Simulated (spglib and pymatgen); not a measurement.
Space group P-3m1 (No. 164); a = 4.526 Å, b = 4.526 Å, c = 4.980 Å, α = 90.00°, β = 90.00°, γ = 120.00°

```json
[
 {"atom": "Ba", "site": "1a", "symmetry": "-3m.", "x": "0.0000", "y": "0.0000", "z": "0.0000"},
 {"atom": "Ga", "site": "2d", "symmetry": "3m.", "x": "0.3333", "y": "0.6667", "z": "0.4688"},
 {"atom": "H", "site": "2d", "symmetry": "3m.", "x": "0.3333", "y": "0.6667", "z": "0.1329"}
]
```

Q: List the spots of the zero-order Laue zone for the beam along [1 -1 0].

A: one of each Friedel pair, out to 0.97 1/Å (kinematic intensities, thin crystal, no double diffraction; above 0.5 % of the strongest):

```json
[
 {"hkl": "001", "g (1/Å)": "0.201", "d (Å)": "4.980", "I (%)": "1.0"},
 {"hkl": "002", "g (1/Å)": "0.402", "d (Å)": "2.490", "I (%)": "99"},
 {"hkl": "110", "g (1/Å)": "0.442", "d (Å)": "2.263", "I (%)": "100"},
 {"hkl": "112", "g (1/Å)": "0.597", "d (Å)": "1.675", "I (%)": "48"},
 {"hkl": "1 1 -2", "g (1/Å)": "0.597", "d (Å)": "1.675", "I (%)": "48"},
 {"hkl": "004", "g (1/Å)": "0.803", "d (Å)": "1.245", "I (%)": "18"},
 {"hkl": "220", "g (1/Å)": "0.884", "d (Å)": "1.132", "I (%)": "24"},
 {"hkl": "114", "g (1/Å)": "0.917", "d (Å)": "1.091", "I (%)": "13"},
 {"hkl": "1 1 -4", "g (1/Å)": "0.917", "d (Å)": "1.091", "I (%)": "13"},
 {"hkl": "222", "g (1/Å)": "0.971", "d (Å)": "1.030", "I (%)": "16"},
 {"hkl": "2 2 -2", "g (1/Å)": "0.971", "d (Å)": "1.030", "I (%)": "16"}
]
```

Coordinates from mp-1206799 of the Materials Project (computed, not measured). By spglib and pymatgen, symprec 0.01 Å.
